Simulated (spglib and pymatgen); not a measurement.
# Li6TeO6: a form to analyse

Data:

```
CELL_PARAMETERS angstrom
      3.92880     2.26829     2.30989
     -3.92880     2.26829     2.30989
      0.00000    -4.53659     2.30989
ATOMIC_POSITIONS crystal
  Li 0.70107 0.91557 0.40647
  Li 0.29893 0.08443 0.59353
  Li 0.40647 0.70107 0.91557
  Li 0.59353 0.29893 0.08443
  Li 0.91557 0.40647 0.70107
  Li 0.08443 0.59353 0.29893
  Te 0.00000 0.00000 0.00000
  O  0.77938 0.67663 0.06439
  O  0.22062 0.32337 0.93561
  O  0.06439 0.77938 0.67663
  O  0.93561 0.22062 0.32337
  O  0.67663 0.06439 0.77938
  O  0.32337 0.93561 0.22062
```

Problem. Determine the space group and list the independent atoms.

Solution. Trigonal, point group -3, Pearson symbol hR13; the primitive cell holds 13 atoms. Sites, in one of the equivalent choices of origin:

Space group R-3, hexagonal axes (No. 148); a = b = 7.8576 Å, c = 6.9297 Å, α = β = 90.00°, γ = 120.00°

| atom | site | symmetry | x | y | z |
|---|---|---|---|---|---|
| Li | 18f | 1 | 0.3988 | 0.0921 | 0.0077 |
| Te | 3a | -3. | 0.0000 | 0.0000 | 0.0000 |
| O | 18f | 1 | 0.0608 | 0.2243 | 0.1599 |

Coordinates from mp-7941 of the Materials Project (computed, not measured). By spglib and pymatgen, symprec 0.01 Å.
